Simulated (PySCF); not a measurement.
Gas-phase reaction: Ge(CH3)4 = GeH4 + C4H8 (trans-2-butene)

Energies from PySCF (xtb for GFN2), thermal terms from the rigid-rotor harmonic-oscillator model, ideal gas at 1 bar. † marks an energy on the PBE0/def2-TZVP geometry and frequencies; other levels use their own. MP2 freezes the core. All species are closed-shell singlets. Ge: all electrons, no relativistic terms. MP2 isn't extrapolated to the basis-set limit; its ΔH°(298 K) is 163.8 kJ in def2-SVP and 213.2 kJ in def2-TZVPP. The harmonic model lacks anharmonicity and excited electronic states, which grow with temperature; levels with a mode under 35 cm⁻¹ are left out. Internal rotation in Ge(CH3)4, C4H8 (trans-2-butene) is treated as a harmonic vibration of one conformer, which makes the entropy rough.

ΔH° and ΔS° at 298 K: BLYP/def2-TZVP† 137 kJ, 131 J/K; GFN2-xTB 35 kJ, 124 J/K; HF/def2-TZVP† 139 kJ, 131 J/K; M06-2X/def2-TZVP† 201 kJ, 131 J/K; MP2/def2-SVP† 164 kJ, 131 J/K.

**Question.** With the heat capacities included, give log10 K (1 bar) at 800, 1000, 1600, 2000, 2500 K from BLYP/def2-TZVP†, GFN2-xTB, HF/def2-TZVP†, M06-2X/def2-TZVP†, MP2/def2-SVP†.

**Answer.** 
| T (K) | BLYP/def2-TZVP† | GFN2-xTB | HF/def2-TZVP† | M06-2X/def2-TZVP† | MP2/def2-SVP† |
|---|---|---|---|---|---|
| 800 | -2.4 | 3.8 | -2.6 | -6.6 | -4.2 |
| 1000 | -0.8 | 4.2 | -0.9 | -4.1 | -2.2 |
| 1600 | 1.6 | 4.6 | 1.6 | -0.5 | 0.8 |
| 2000 | 2.4 | 4.7 | 2.3 | 0.7 | 1.7 |
| 2500 | 3.0 | 4.8 | 2.9 | 1.6 | 2.4 |
